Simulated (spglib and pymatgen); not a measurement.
```
CELL_PARAMETERS angstrom
      1.90885    -5.75673     0.00000
      1.90885     5.75673     0.00000
      0.00000     0.00000     3.95619
ATOMIC_POSITIONS crystal
  Ce 0.86236 0.13764 0.75000
  Ce 0.13764 0.86236 0.25000
  Rh 0.59587 0.40413 0.75000
  Rh 0.40413 0.59587 0.25000
```

Question: Write the same structure as an XYZ file.

Answer: 
```xyz
4
Lattice="1.9088 -5.7567 0.0000 1.9088 5.7567 0.0000 0.0000 0.0000 3.9562" Properties=species:S:1:pos:R:3 pbc="T T T"
Ce     1.9088    -4.1720     2.9671
Ce     1.9088     4.1720     0.9890
Rh     1.9088    -1.1038     2.9671
Rh     1.9089     1.1038     0.9890
```

Structure: Materials Project mp-1018117, relaxed with DFT. (spglib and pymatgen; tolerance 0.01 Å.)
